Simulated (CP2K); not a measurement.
CP2K 2026.2, DFT, PBE, Gaussian and plane waves, DZVP-MOLOPT bases, GTH-PBE potentials: cubic fluorite HfO2, atoms displaced (Hf32O64), 96 atoms. Basis and mesh were picked for this test and aren't claimed converged.

| Item | Value |
|---|---|
| cell | 10.16, 10.16, 10.16 Å; 90, 90, 90° |
| distance to the nearest atom | 2.09 to 2.20 Å |
| SCF method | orbital transformation (no DIAGONALIZATION or MIXING section) |
| task | scf |
| basis | Hf=DZVP-MOLOPT-SR-GTH-q12 O=DZVP-MOLOPT-SR-GTH-q6 |
| GLOBAL/RUN_TYPE | ENERGY_FORCE |
| GLOBAL/PRINT_LEVEL | LOW |
| QS/METHOD | GPW |
| QS/EPS_DEFAULT | 1e-12 |
| MGRID/CUTOFF | 400 Ry |
| MGRID/REL_CUTOFF | 50 Ry |
| SCF/SCF_GUESS | ATOMIC |
| SCF/EPS_SCF | 1e-06 |
| SCF/OUTER_SCF/EPS_SCF | 1e-06 |
| GLOBAL/PREFERRED_DIAG_LIBRARY | ELPA (default) |
| SCF/OT/ALGORITHM | STRICT (default) |
| SCF/OT/N_HISTORY_VEC | 7 (default) |
| MGRID/NGRIDS | 4 (default) |
| basis functions | 1664 |

Machine: one whole node, AMD EPYC (Zen 5), 96 cores on 1 socket, no SMT, 12 L3 cache groups; 94 cores' worth of CPU time may be used.

Each time is the median wall time of two to five repeats, run one at a time on the otherwise empty machine; start-up is included. Processes are pinned to neighbouring cores unless said otherwise. The build: conda-forge: MPICH, OpenMP, OpenBLAS, FFTW, ScaLAPACK, ELPA, COSMA, DBCSR on BLAS; another build can shift the numbers. Scratch files lie in a memory file system.

All on 48 ranks. Base settings, kept where nothing else is said: SCF/MAX_SCF = 25, SCF/OT/MINIMIZER = DIIS, SCF/OT/PRECONDITIONER = FULL_SINGLE_INVERSE, SCF/OUTER_SCF/MAX_SCF = 12. The candidates, on 48 cores each, agree within 1.0 meV/atom in energy, 10 meV/Å in forces (largest component):
A. SCF/OT/PRECONDITIONER = FULL_KINETIC
B. the base settings
C. SCF/MAX_SCF = 10, SCF/OUTER_SCF/MAX_SCF = 30
D. SCF/OT/MINIMIZER = CG

Pick the fastest of these ways to run it.

C (SCF/MAX_SCF = 10, SCF/OUTER_SCF/MAX_SCF = 30), 14 s. At the other end D takes 1.5× as long.

```json
[
 {"candidate": "C", "wall time": "14 s", "repeats": "2 runs within 1 %", "SCF steps (line-search steps included)": "35"},
 {"candidate": "B", "wall time": "16 s", "repeats": "2 runs within 1 %", "SCF steps (line-search steps included)": "42"},
 {"candidate": "A", "wall time": "21 s", "repeats": "2 runs within 1 %", "SCF steps (line-search steps included)": "56"},
 {"candidate": "D", "wall time": "21 s", "repeats": "2 runs within 1 %", "SCF steps (line-search steps included)": "76"}
]
```

From the slowest to the fastest: The own time of grid_collocate_task_list goes from 7.5 s to 3.5 s, most of the change.
